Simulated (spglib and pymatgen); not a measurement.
## Sc5Si3 in P6₃/mcm

Space group P6₃/mcm (No. 193); a = 7.8950 Å, b = 7.8950 Å, c = 5.8451 Å, α = 90.00°, β = 90.00°, γ = 120.00°

```json
[
 {"atom": "Sc", "site": "6g", "symmetry": "m2m", "x": "0.2416", "y": "0.2416", "z": "0.7500"},
 {"atom": "Sc", "site": "4d", "symmetry": "3.2", "x": "0.3333", "y": "0.6667", "z": "0.0000"},
 {"atom": "Si", "site": "6g", "symmetry": "m2m", "x": "0.3947", "y": "0.3947", "z": "0.2500"}
]
```

Problem. How many optical modes are there at Γ, of which symmetry, and which show in IR and Raman spectra?

Solution. Point group 6/mmm, 16 atoms in the primitive cell, 48 modes. Γ = 2A1g + 3A2g + B1g + 2B2g + 3E1g + 5E2g + 3A2u + 3B1u + 2B2u + 5E1u + 3E2u. Acoustic: A2u + E1u. IR active: 2A2u + 4E1u. Raman active: 2A1g + 3E1g + 5E2g. Silent: 3A2g + B1g + 2B2g + 3B1u + 2B2u + 3E2u. (Labels as in phonopy's character tables, standard setting.)

Problem. Can this crystal be polar, piezoelectric or chiral, and how many independent tensor components has it?

Solution. 
* **Point group**: 6/mmm
* **Centre of inversion**: yes
* **Chiral (Sohncke) group**: no
* **Spontaneous polarisation**: forbidden
* **Dielectric tensor**: 2 independent; non-zero ε11, ε22, ε33
* **Piezoelectric tensor**: all zero
* **Elastic tensor**: 5 independent; non-zero C11, C12, C13, C22, C23, C33, C44, C55, C66

(Cartesian frame: a along x, b in the xy plane; Voigt indices.)

Structure: Materials Project mp-7822, relaxed with DFT. By spglib and pymatgen, symprec 0.01 Å.
